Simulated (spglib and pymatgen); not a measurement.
Space group Fd-3m, origin choice 1 (No. 227); a = 11.1472 Å, b = 11.1472 Å, c = 11.1472 Å, α = 90.00°, β = 90.00°, γ = 90.00°

```csv
atom,site,symmetry,x,y,z
As,32e,.3m,0.3971,0.3971,0.3971
O,48f,2.mm,0.0000,0.0000,0.3263
```

Compute the powder pattern for Cu Kα1 radiation (λ = 1.54056 Å).

Simulated powder pattern, Cu Kα1, λ = 1.54056 Å (kinematic, ideal powder, no thermal factors, no anomalous dispersion; the 30 strongest lines at most, above 1 %, up to 2θ = 90°):

```json
[
 {"2θ (°)": "13.75", "I/Imax (%)": "70", "hkl": "(111)"},
 {"2θ (°)": "22.54", "I/Imax (%)": "1.1", "hkl": "(220)"},
 {"2θ (°)": "26.50", "I/Imax (%)": "2.2", "hkl": "(311)"},
 {"2θ (°)": "27.70", "I/Imax (%)": "100", "hkl": "(222)"},
 {"2θ (°)": "32.09", "I/Imax (%)": "29", "hkl": "(400)"},
 {"2θ (°)": "35.06", "I/Imax (%)": "34", "hkl": "(331)"},
 {"2θ (°)": "39.57", "I/Imax (%)": "6.9", "hkl": "(422)"},
 {"2θ (°)": "42.08", "I/Imax (%)": "16", "hkl": "(511)+(333)"},
 {"2θ (°)": "46.02", "I/Imax (%)": "26", "hkl": "(440)"},
 {"2θ (°)": "48.26", "I/Imax (%)": "5.0", "hkl": "(531)"},
 {"2θ (°)": "48.99", "I/Imax (%)": "5.5", "hkl": "(442)"},
 {"2θ (°)": "54.56", "I/Imax (%)": "22", "hkl": "(622)"},
 {"2θ (°)": "57.21", "I/Imax (%)": "8.0", "hkl": "(444)"},
 {"2θ (°)": "59.14", "I/Imax (%)": "23", "hkl": "(551)+(711)"},
 {"2θ (°)": "62.28", "I/Imax (%)": "2.3", "hkl": "(642)"},
 {"2θ (°)": "64.12", "I/Imax (%)": "13", "hkl": "(731)+(553)"},
 {"2θ (°)": "67.12", "I/Imax (%)": "2.2", "hkl": "(800)"},
 {"2θ (°)": "68.89", "I/Imax (%)": "14", "hkl": "(733)"},
 {"2θ (°)": "71.80", "I/Imax (%)": "7.7", "hkl": "(660)+(822)"},
 {"2θ (°)": "73.51", "I/Imax (%)": "4.7", "hkl": "(555)+(751)"},
 {"2θ (°)": "74.08", "I/Imax (%)": "4.2", "hkl": "(662)"},
 {"2θ (°)": "76.35", "I/Imax (%)": "3.0", "hkl": "(840)"},
 {"2θ (°)": "78.03", "I/Imax (%)": "5.6", "hkl": "(911)+(753)"},
 {"2θ (°)": "78.59", "I/Imax (%)": "7.8", "hkl": "(842)"},
 {"2θ (°)": "80.82", "I/Imax (%)": "2.1", "hkl": "(664)"},
 {"2θ (°)": "82.47", "I/Imax (%)": "6.3", "hkl": "(931)"},
 {"2θ (°)": "86.87", "I/Imax (%)": "2.5", "hkl": "(771)+(933)"},
 {"2θ (°)": "89.61", "I/Imax (%)": "1.6", "hkl": "(10 2 0)+(862)"}
]
```

Coordinates from mp-2184 of the Materials Project (computed, not measured). (spglib and pymatgen; tolerance 0.01 Å.)
